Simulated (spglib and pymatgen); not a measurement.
This cell was written in a non-standard basis with a shifted origin.

```xyz
9
Lattice="5.3924 1.1576 5.2551 -1.6503 -3.8978 -4.1765 -0.0710 7.2077 -2.4656" Properties=species:S:1:pos:R:3 pbc="T T T"
F      2.6741    -0.1005    -0.6813
F      1.0458     0.6054    -2.7172
F      0.8509     4.9748    -2.4849
F      0.0813     0.3335    -0.0619
F     -0.7063    -1.5269    -2.0552
F      3.5367     1.9369     1.5018
Ir     0.9838    -0.8138    -1.3683
Rb     1.6710     2.7705    -0.7517
Rb     1.8761     6.7076    -0.2740
```

What is the symmetry of this crystal? Give space group, standard cell and sites.

Trigonal, point group -3m, Pearson symbol hP9; the primitive cell holds 9 atoms. Sites, in one of the equivalent choices of origin:

Space group P-3m1 (No. 164); a = 5.9464 Å, b = 5.9464 Å, c = 4.7619 Å, α = 90.00°, β = 90.00°, γ = 120.00°

```tsv
atom	site	symmetry	x	y	z
Rb	2d	3m.	0.6667	0.3333	0.2096
Ir	1b	-3m.	0.0000	0.0000	0.5000
F	6i	.m.	0.1591	0.3182	0.2746
```

The structure is the DFT-relaxed one (GGA, GGA+U or r2SCAN) of Materials Project entry mp-554337. By spglib and pymatgen, symprec 0.01 Å.
